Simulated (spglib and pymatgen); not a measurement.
Space group Imma (No. 74); a = 7.136 Å, b = 9.574 Å, c = 5.526 Å, α = 90.00°, β = 90.00°, γ = 90.00°

```json
[
 {"atom": "Y", "site": "4e", "symmetry": "mm2", "x": "0.0000", "y": "0.2500", "z": "0.7096"},
 {"atom": "Si", "site": "8h", "symmetry": "m..", "x": "0.0000", "y": "0.0781", "z": "0.1958"},
 {"atom": "Rh", "site": "8f", "symmetry": "2..", "x": "0.2846", "y": "0.0000", "z": "0.0000"},
 {"atom": "Rh", "site": "4c", "symmetry": ".2/m.", "x": "0.2500", "y": "0.2500", "z": "0.2500"}
]
```

Problem. Generate every atomic position in the conventional cell.

Solution. 24 atoms, in fractional coordinates:

| atom | x | y | z |
|---|---|---|---|
| Y | 0.0000 | 0.2500 | 0.7096 |
| Y | 0.0000 | 0.7500 | 0.2904 |
| Y | 0.5000 | 0.2500 | 0.7904 |
| Y | 0.5000 | 0.7500 | 0.2096 |
| Si | 0.0000 | 0.0781 | 0.1958 |
| Si | 0.0000 | 0.4219 | 0.1958 |
| Si | 0.0000 | 0.5781 | 0.8042 |
| Si | 0.0000 | 0.9219 | 0.8042 |
| Si | 0.5000 | 0.0781 | 0.3042 |
| Si | 0.5000 | 0.4219 | 0.3042 |
| Si | 0.5000 | 0.5781 | 0.6958 |
| Si | 0.5000 | 0.9219 | 0.6958 |
| Rh | 0.2154 | 0.0000 | 0.5000 |
| Rh | 0.2154 | 0.5000 | 0.5000 |
| Rh | 0.2846 | 0.0000 | 0.0000 |
| Rh | 0.2846 | 0.5000 | 0.0000 |
| Rh | 0.7154 | 0.0000 | 0.0000 |
| Rh | 0.7154 | 0.5000 | 0.0000 |
| Rh | 0.7846 | 0.0000 | 0.5000 |
| Rh | 0.7846 | 0.5000 | 0.5000 |
| Rh | 0.2500 | 0.2500 | 0.2500 |
| Rh | 0.2500 | 0.7500 | 0.7500 |
| Rh | 0.7500 | 0.2500 | 0.2500 |
| Rh | 0.7500 | 0.7500 | 0.7500 |

Structure: Materials Project mp-1102541, relaxed with DFT. By spglib and pymatgen, symprec 0.01 Å.
